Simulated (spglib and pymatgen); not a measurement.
# Pr$_{3}$Si$_{3}$Ni in Imm2

Space group Imm2 (No. 44); a = 4.0111 Å, b = 4.3379 Å, c = 18.1232 Å, α = β = γ = 90.00°

```csv
atom,site,symmetry,x,y,z
Pr,2a,mm2,0.0000,0.0000,0.9995
Pr,2b,mm2,0.5000,0.0000,0.1849
Pr,2b,mm2,0.0000,0.5000,0.3184
Si,2b,mm2,0.5000,0.0000,0.3668
Si,2b,mm2,0.0000,0.5000,0.1385
Si,2a,mm2,0.0000,0.0000,0.5585
Ni,2a,mm2,0.0000,0.0000,0.4333
```

**Question.** What layers does a cut along (100) meet, and what is the surface unit cell?

**Answer.** Surface mesh 4.338 Å × 18.123 Å, angle 90.0°, area 78.62 Å². The stacking repeats (up to a lateral shift) every 2.006 Å. Layers (atoms within 0.1 Å grouped), per mesh:

```tsv
layer	height (Å)	atoms	gap to next (Å)
1	0.00	Ni Pr3 Si3	2.01
```

Coordinates from mp-1219833 of the Materials Project (computed, not measured). Analysis: spglib and pymatgen, 0.01 Å.
